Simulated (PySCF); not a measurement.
Gas-phase reaction: 3 Si₂H₆ + 3 C₃H₄ (cyclic) → 6 CH₃SiH + C₃H₆ (propylene)

Computed with PySCF and rigid-rotor harmonic-oscillator thermochemistry at 1 bar. † marks an energy on the PBE0/def2-TZVP geometry and frequencies; other levels use their own. MP2 freezes the core. 6-31G* has spherical d functions here. All species are closed-shell singlets. B3LYP is the form with VWN-RPA correlation. CH₃SiH: computed as isolated molecules; such fragments, hydroxides, amides, oligomers or adducts are transient or little studied in the gas. MP2 isn't extrapolated to the basis-set limit.

| level | ΔH°(298 K), kJ |
|---|---|
| B3LYP/6-31G* | 176 |
| BLYP/def2-TZVP† | 167 |
| MP2/def2-SVP† | (withheld) |
| r2SCAN/def2-TZVP† | (withheld) |
| ωB97M-V/def2-TZVP† | (withheld) |
| ωB97X-V/def2-TZVP† | 273 |

Complete the blanks.


- MP2/def2-SVP†, ΔH°(298 K), kJ: 281
- r2SCAN/def2-TZVP†, ΔH°(298 K), kJ: 292
- ωB97M-V/def2-TZVP†, ΔH°(298 K), kJ: 169
